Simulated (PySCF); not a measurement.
Gas-phase reaction: 2 AlI3 ⇌ 3 I2 + 2 Al

Method: PySCF energies plus ideal-gas RRHO corrections (1 bar). 'Table' is the NASA 1993 thermochemical table (part measured, part estimated). After a fit of one offset per element over all species, the range-separated, M06-2X, PBE0/def2-QZVP and CCSD(T)/def2-TZVPP enthalpies, where run, lie to one side of the table for I2 (+16 kJ/mol): a fault of the table's entry, another state or a shared error of the levels is possible; this was not checked at source. † marks an energy on the PBE0/def2-TZVP geometry and frequencies. CCSD(T) freezes the core. Open shells (unrestricted): Al (multiplicity 2); the rest are closed-shell singlets. Spin-orbit splitting is ignored; it lowers the true energy and changes the entropy of Al. I: scalar-relativistic def2 core potential, no spin-orbit coupling. CCSD(T) isn't extrapolated to the basis-set limit. The table's entry may be an old estimate for AlI3 (not checked at source).

HF/def2-TZVP† gives ΔH°(298 K) = 1174.7 kJ.

### Question
What does CCSD(T)/def2-SVP† give, and where does the table lie?

### Answer
CCSD(T)/def2-SVP†: 1264.3 kJ. Table: 1233.3 kJ.
